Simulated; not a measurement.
Unnamed-code run on Cs2SbAuCl6 (P1, 10 atoms in the cell): self-consistent single point

Computed with PBEsol, default PAW files made with PBE (plane waves; the unnamed code).

Input:

Input for the unnamed code:
```yaml
crystal:
  lattice:
    - [0.000000, 5.410875, 5.410875]
    - [5.410875, 0.000000, 5.410875]
    - [5.410875, 5.410875, 0.000000]
  atoms:
    - { symbol: Cs, position: [0.749801, 0.753521, 0.748725] }
    - { symbol: Cs, position: [0.249794, 0.247833, 0.253210] }
    - { symbol: Sb, position: [0.000733, 0.002157, 0.002579] }
    - { symbol: Au, position: [0.498103, 0.501076, 0.502002] }
    - { symbol: Cl, position: [0.753542, 0.251227, 0.241629] }
    - { symbol: Cl, position: [0.250495, 0.745653, 0.755216] }
    - { symbol: Cl, position: [0.245691, 0.756063, 0.242886] }
    - { symbol: Cl, position: [0.751716, 0.243495, 0.755612] }
    - { symbol: Cl, position: [0.249095, 0.244141, 0.752730] }
    - { symbol: Cl, position: [0.751029, 0.754834, 0.245411] }
basis:
  ecutwfc: 420.0
kpoints:
  mp_grid: { grid: [2, 2, 2] }
hamiltonian:
  xc: pbesol
  pseudopotentials: { kind: paw }
scf:
  occupations: { method: gaussian, width: 0.01 }
output:
  forces: true
  eigenvalues: true
  stress: true
```

Log, with long lists cut:

```
WARN dft: RAYON_NUM_THREADS=1 ignored (pool sized by the plan → 1); use --threads N
Pseudopotentials: kind: paw
Pseudopotential: Cs, paw, valence charge 9
Pseudopotential: Sb, paw, valence charge 15
Pseudopotential: Au, paw, valence charge 19
Pseudopotential: Cl, paw, valence charge 7
Crystal: 10 atoms, lattice volume = 316.835 Å³
Basis set: ecut = 420 eV, 6183 PW (Γ), exchange–correlation on 108×108×108 points (8 copies of the dense FFT grid, shifted against one another)
Bands: 57, of which v1, the nominal top of the filled ones, is band 47 counted from 1 (46 counted from 0)
Symmetry: 1 space group operations
Space group: P1 (ITA 1), of the structure as read, at distance tolerance 6.8e-5 Å
k-points: 8
PAW frozen core: Cs, regenerated for the run's functional, and the local potential with it
PAW frozen core: Sb, regenerated for the run's functional, and the local potential with it
PAW frozen core: Au, regenerated for the run's functional, and the local potential with it
PAW frozen core: Cl, regenerated for the run's functional, and the local potential with it
Initial density: superposition of atomic densities (neutral atoms: chi_scale 0, normalization atom), corrected by the library's trained network
Initial wavefunctions: pseudopotential atomic-orbital guess
Eigensolver: davidson
Functional: x = pbesol(κ = 0.804, μ = 0.12345679012345678), c = pbesol(β = 0.046)
SCF iter   1: F=—  HF=-36963.007728 eV  |F-HF|=—  |Δ(HF+E_count)|=         —  Δρ=3.22e-3  dr2=4.03e-2  ethr=1.77e-3  ⟨swp⟩=11.1  Hψ=2164  notcnv=0  defer=1
all-band conjugate gradients solve this SCF's bands
preconditioner: auto → Resta (q_TF=auto, 2.228 Å⁻¹)
SCF iter   2: F=—  HF=-36962.999390 eV  |F-HF|=—  |Δ(HF+E_count)|=   8.34e-3  Δρ=1.39e-3  dr2=5.69e-3  ethr=4.29e-5  ⟨swp⟩=3.2  Hψ=893  notcnv=0  defer=29
SCF iter   3: F=—  HF=-36962.998829 eV  |F-HF|=—  |Δ(HF+E_count)|=   5.61e-4  Δρ=3.74e-4  dr2=5.17e-4  ethr=6.06e-6  ⟨swp⟩=2.0  Hψ=689  notcnv=0  defer=29
SCF iter   4: F=—  HF=-36962.998987 eV  |F-HF|=—  |Δ(HF+E_count)|=   1.58e-4  Δρ=1.34e-4  dr2=8.55e-5  ethr=5.50e-7  ⟨swp⟩=2.0  Hψ=628  notcnv=0  defer=29
SCF iter   5: F=—  HF=-36962.998912 eV  |F-HF|=—  |Δ(HF+E_count)|=   7.50e-5  Δρ=3.91e-5  dr2=8.36e-6  ethr=9.10e-8  ⟨swp⟩=2.0  Hψ=795  notcnv=0  defer=29
SCF iter   6: F=—  HF=-36962.998917 eV  |F-HF|=—  |Δ(HF+E_count)|=   4.82e-6  Δρ=1.10e-5  dr2=6.92e-7  ethr=8.89e-9  ⟨swp⟩=2.0  Hψ=663  notcnv=0  defer=29
SCF iter   7: F=-36962.998918 eV  HF=-36962.998918 eV  |F-HF|=4.07e-8  |Δ(HF+E_count)|=   4.11e-7  Δρ=3.49e-6  dr2=6.23e-8  ethr=1.06e-10  ⟨swp⟩=14.5  Hψ=2337  notcnv=0
SCF 1 converged in 7 iterations: F = -36962.998918 eV  dr2 = 6.23e-8
SCF converged after 7 iterations
Free energy (F): -36962.998918 eV
Harris-Foulkes:  -36962.998918 eV  (|F-HF|=4.07e-8)
Internal energy: -36962.998918 eV  (E = F + TS)
E sigma→0 (E₀):  -36962.998918 eV
Fermi energy:    4.895715 eV
--- Per-component energies (eV) ---
  E_band       = -912.897564
  E_kinetic    = 2057.300272
  E_local      = -7923.382674  (includes V_loc(G=0)·N_el)
  E_nonlocal   = 679.858466
  E_hartree    = 3250.877504
  E_xc         = -1341.175181
  E_vxc        = -1345.934864  (∫ρ·V_xc dr)
  E_paw        = -27882.155846  (= ΣΔE_a)
  E_vpaw       = -882.504560  (= ΣTr[D̂ρ^β])
  E_aug_tail   = 0.002016  (compensation charges beyond the density's cutoff)
  E_ewald      = -5805.723723
  E_core_change = 1.400249  (= ΣΔE_core)
  E_smearing   = -0.000000  (= −TS)
  E_closure    = 0.000000  (closes the sum)
  Σ components = -36962.998918   (vs F -36962.998918, Δ=0.00e0)
--- Forces (eV/Å), atoms counted from 1 ---
  atom   1  Cs     0.00110228     0.00740060    -0.00778512
  atom   2  Cs    -0.00203144    -0.00606404     0.01000672
  atom   3  Sb    -0.16252803    -0.15218151    -0.10836462
  atom   4  Au     0.04693539     0.04360793     0.03425286
  atom   5  Cl     0.08042478     0.02363007    -0.00500250
  atom   6  Cl     0.00645414    -0.01766535     0.01276972
  atom   7  Cl     0.02805291     0.14209864    -0.01078110
  atom   8  Cl    -0.01377266    -0.05224337     0.02804034
  atom   9  Cl    -0.00197705    -0.01402631     0.07830134
  atom  10  Cl     0.01734485     0.02544178    -0.03143706
  max |Σ_I F_I| component: 5.16e-6 eV/Å
--- Stress (GPa, compression-positive) ---
       -1.652166       0.024038      -0.014097
        0.024038      -1.315847      -0.024517
       -0.014097      -0.024517      -1.528074
  P = ⅓ Tr σ = -1.4987 GPa (-14.987 kbar)
  The stress holds the Pulay correction. Without it, at fixed plane waves, as pw.x and ABINIT print it: P = -1.5060 GPa
--- Band table (eV; the first three rows and the last of 8) ---
  k-point 0: bands = ["-99.1335", "-50.6142", "-50.6081", "-50.6017", "-25.1877", "-25.1849", "-25.1793", "-25.1770", "-25.1752", "-16.3222", "-16.3112", "-10.7767", "-10.2253", "-10.2026", "-10.1660", "-9.9651", "-9.9528", "-4.9341", "-3.2402", [...]
  k-point 1: bands = ["-99.1335", "-50.6142", "-50.6081", "-50.6017", "-25.1877", "-25.1849", "-25.1793", "-25.1770", "-25.1752", "-16.3164", "-16.3157", "-10.6782", "-10.3427", "-10.2107", "-10.1413", "-10.0028", "-9.9729", "-4.7353", "-3.1706", [...]
  k-point 2: bands = ["-99.1335", "-50.6142", "-50.6081", "-50.6017", "-25.1877", "-25.1849", "-25.1793", "-25.1770", "-25.1752", "-16.3165", "-16.3156", "-10.6726", "-10.3604", "-10.1894", "-10.1476", "-9.9993", "-9.9800", "-4.7302", "-3.1701", [...]
  k-point 7: bands = ["-99.1335", "-50.6142", "-50.6081", "-50.6017", "-25.1877", "-25.1849", "-25.1793", "-25.1770", "-25.1752", "-16.3164", "-16.3157", "-10.6810", "-10.3132", "-10.2107", "-10.1819", "-9.9909", "-9.9719", "-4.7303", "-3.1695", [...]
```

The run converged in 7 iterations.

The starting cell comes from a database of computed structures (which also holds hypothetical and non-ambient phases and stackings), without a prior relaxation at this level. Its atoms were displaced at random from the sites of space group no. 225. Spin-orbit coupling is off. The unnamed code's pressure includes its estimate of the finite-basis (Pulay) stress.
